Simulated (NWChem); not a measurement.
# C2H3ClF2Si; SMILES F[Si@@H](/C=C\F)Cl

```xyz
9

F      0.1006    -2.7092     0.6516
C      0.5453    -2.2110    -0.4945
C      0.4276    -0.9232    -0.8161
Si    -0.3402     0.3582     0.2691
F     -1.8279     0.7128    -0.2651
Cl     0.7695     2.0823     0.1080
H      1.0083    -2.9827    -1.1197
H      0.8308    -0.6323    -1.7909
H     -0.4490    -0.0280     1.6912
```
Atoms are numbered in this order, from 1.

Results from NWChem. Geometry: optimised at PBE0/def2-SVP.

For level PBE/def2-SVP:

| Property | Result |
|---|---|
| highest occupied level (eV) | -6.96 |
| orbital gap (eV) | 5.11 |

**Question.** How do the values read with level B3LYP/def2-SVP instead?

**Answer.** highest occupied level (eV): -8.00
orbital gap (eV): 6.90
